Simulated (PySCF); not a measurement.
Gas-phase reaction: 2 CH3SiH3 + 4 C = Si2H6 + C6H6

Energies from PySCF, thermal terms from the rigid-rotor harmonic-oscillator model, ideal gas at 1 bar. † marks an energy on the PBE0/def2-TZVP geometry and frequencies. Open shells (unrestricted): C (multiplicity 3, electronic degeneracy 9); the rest are closed-shell singlets. Spin-orbit splitting is ignored; it lowers the true energy and changes the entropy of C. B3LYP is the form with VWN-RPA correlation. The harmonic model lacks anharmonicity and excited electronic states, which grow with temperature; levels with a mode under 35 cm⁻¹ are left out. Internal rotation in CH3SiH3, Si2H6 is treated as a harmonic vibration of one conformer, which makes the entropy rough.

```
level               ΔE electronic, kJ  ΔH°(298 K), kJ  ΔS°(298 K), J/K  ΔG°(2000 K), kJ
------------------  -----------------  --------------  ---------------  ---------------
B3LYP/def2-TZVP†                -2682           -2631             -601            -1385
BLYP/def2-TZVP†                 -2694           -2643             -601            -1397
PBE/def2-TZVP†                  -2871           -2820             -601            -1574
PBE0/def2-SVP†                  -2851           -2801             -601            -1554
r2SCAN/def2-TZVP†               -2745           -2694             -601            -1448
LDA/def2-TZVP†                  -3233           -3182             -601            -1936
ωB97X-V/def2-TZVP†              -2703           -2653             -601            -1406
```
ΔH° is lowest at LDA/def2-TZVP† and highest at B3LYP/def2-TZVP†. No reference value is set beside these.
